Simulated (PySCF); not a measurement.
Gas-phase reaction: 2 C2H5F + 2 C2HF → 2 CH2CF2 + C4H8 (trans-2-butene)

Computed with PySCF (xtb for GFN2) and rigid-rotor harmonic-oscillator thermochemistry at 1 bar. † marks an energy on the PBE0/def2-TZVP geometry and frequencies; other levels use their own. MP2 freezes the core. 6-31G* has spherical d functions here. All species are closed-shell singlets. B3LYP is the form with VWN-RPA correlation. MP2 isn't extrapolated to the basis-set limit.

| level | ΔH°(298 K), kJ |
|---|---|
| B3LYP/6-31G* | … |
| B3LYP/def2-TZVP† | -376 |
| BLYP/def2-TZVP† | -361 |
| GFN2-xTB | -256 |
| MP2/def2-TZVPP† | … |
| PBE/def2-SVP | -429 |
| PBE/def2-TZVP† | … |
| PBE0/def2-TZVP | -410 |
| LDA/def2-TZVP† | … |

Q: Some entries are withheld; supply them.

A: 
- B3LYP/6-31G*, ΔH°(298 K), kJ: -412
- MP2/def2-TZVPP†, ΔH°(298 K), kJ: -370
- PBE/def2-TZVP†, ΔH°(298 K), kJ: -401
- LDA/def2-TZVP†, ΔH°(298 K), kJ: -458
